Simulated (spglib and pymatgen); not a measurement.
RbBaPS4 structure problem

An unreduced description of a crystal follows.

```cif
data_Ba4P4Rb4S16
_chemical_formula_sum 'Ba4 P4 Rb4 S16'
_space_group_name_H-M_alt 'P 1'
_space_group_IT_number 1
_cell_length_a 10.21427
_cell_length_b 16.98684
_cell_length_c 11.72765
_cell_angle_alpha 133.662
_cell_angle_beta 90.000
_cell_angle_gamma 126.963
loop_
_space_group_symop_operation_xyz
  'x, y, z'
loop_
_atom_site_label
_atom_site_type_symbol
_atom_site_fract_x
_atom_site_fract_y
_atom_site_fract_z
_atom_site_occupancy
Ba1 Ba 0.27743 0.58028 0.97540 1
Ba2 Ba 0.56631 0.58028 0.47540 1
Ba3 Ba 0.27743 0.08028 0.67746 1
Ba4 Ba 0.56631 0.08028 0.17746 1
P1 P 0.56451 0.08028 0.51050 1
P2 P 0.27923 0.08028 0.01050 1
P3 P 0.56451 0.58028 0.14236 1
P4 P 0.27923 0.58028 0.64236 1
Rb1 Rb 0.01767 0.58028 0.41072 1
Rb2 Rb 0.82607 0.58028 0.91072 1
Rb3 Rb 0.01767 0.08028 0.24214 1
Rb4 Rb 0.82607 0.08028 0.74214 1
S1 S 0.53172 0.32474 0.35502 1
S2 S 0.73558 0.58028 0.23620 1
S3 S 0.04280 0.33582 0.29784 1
S4 S 0.73558 0.08028 0.41666 1
S5 S 0.44327 0.08028 0.90794 1
S6 S 0.10816 0.58028 0.73620 1
S7 S 0.40047 0.58028 0.24492 1
S8 S 0.40047 0.08028 0.40794 1
S9 S 0.31202 0.33582 0.79784 1
S10 S 0.80094 0.32474 0.85502 1
S11 S 0.10816 0.08028 0.91666 1
S12 S 0.53172 0.82474 0.78676 1
S13 S 0.31202 0.83582 0.36610 1
S14 S 0.04280 0.83582 0.86610 1
S15 S 0.44327 0.58028 0.74492 1
S16 S 0.80094 0.82474 0.28676 1
```

### Question
Determine the space group and list the independent atoms.

### Answer
Orthorhombic, point group mmm, Pearson symbol oP28; the primitive cell holds 28 atoms. Sites, in one of the equivalent choices of origin:

Space group Pnma (No. 62); a = 11.7277 Å, b = 6.8325 Å, c = 10.2143 Å, α = 90.00°, β = 90.00°, γ = 90.00°

```json
[
 {"atom": "Rb", "site": "4c", "symmetry": ".m.", "x": "0.0843", "y": "0.7500", "z": "0.1542"},
 {"atom": "Ba", "site": "4c", "symmetry": ".m.", "x": "0.3510", "y": "0.2500", "z": "0.1056"},
 {"atom": "P", "site": "4c", "symmetry": ".m.", "x": "0.1841", "y": "0.2500", "z": "0.3926"},
 {"atom": "S", "site": "8d", "symmetry": "1", "x": "0.2841", "y": "0.0055", "z": "0.3846"},
 {"atom": "S", "site": "4c", "symmetry": ".m.", "x": "0.0815", "y": "0.2500", "z": "0.2286"},
 {"atom": "S", "site": "4c", "symmetry": ".m.", "x": "0.0902", "y": "0.2500", "z": "0.5637"}
]
```

The structure is the DFT-relaxed one (GGA, GGA+U or r2SCAN) of Materials Project entry mp-1192550. (spglib and pymatgen; tolerance 0.01 Å.)
